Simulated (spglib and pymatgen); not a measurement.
The cell below is in an arbitrary setting: basis, origin, orientation and order of atoms are not standard.

```
CELL_PARAMETERS angstrom
     -2.53116     6.07381     8.22432
      3.83663    11.29687     2.43365
      0.62873     2.93396    -3.10786
ATOMIC_POSITIONS crystal
  Al 0.72729 0.85344 0.31873
  Al 0.59717 0.72332 0.44885
  Ba 0.34685 0.47300 0.19917
  Ba 0.97761 0.10376 0.56841
  Ba 0.16223 0.28838 0.88379
  Si 0.79505 0.92120 0.75097
  Si 0.52941 0.65556 0.01661
```

### Question
Find the space group, the conventional cell and the occupied Wyckoff positions.

### Answer
Orthorhombic, point group mmm, Pearson symbol oI14; the primitive cell holds 7 atoms. Sites, in one of the equivalent choices of origin:

Space group Immm (No. 71); a = 4.320 Å, b = 5.168 Å, c = 19.959 Å, α = β = γ = 90.00°

```json
[
 {"atom": "Ba", "site": "2c", "symmetry": "mmm", "x": "0.0000", "y": "0.0000", "z": "0.5000"},
 {"atom": "Ba", "site": "4j", "symmetry": "mm2", "x": "0.0000", "y": "0.5000", "z": "0.1846"},
 {"atom": "Al", "site": "4i", "symmetry": "mm2", "x": "0.0000", "y": "0.0000", "z": "0.0651"},
 {"atom": "Si", "site": "4j", "symmetry": "mm2", "x": "0.5000", "y": "0.0000", "z": "0.1328"}
]
```

The structure is the DFT-relaxed one (GGA, GGA+U or r2SCAN) of Materials Project entry mp-9578. By spglib and pymatgen, symprec 0.01 Å.
